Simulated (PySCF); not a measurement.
Homolysis of single bonds, series C F-Cl. All species are isolated molecules in the gas phase. Strings in code marks are SMILES.

Method: PBE0-D3(BJ)/def2-TZVP in PySCF. 

```csv
species,dipole moment (D)
radical fragment (`F[C](F)F`),0.25
radical fragment (`[F]`),(withheld)
whole molecule (`FC(F)(F)Cl`),0.35
radical fragment (`[Cl]`),0.00
whole molecule (`FC(F)(Cl)Cl`),0.40
radical fragment (`Cl[C](F)Cl`),(withheld)
whole molecule (`FC(Cl)(Cl)Cl`),0.36
whole molecule (`ClC(Cl)(Cl)Cl`),0.00
```

Question: Complete the blanks.

Answer: 
- radical fragment (`[F]`), dipole moment (D): 0.00
- radical fragment (`Cl[C](F)Cl`), dipole moment (D): 0.41
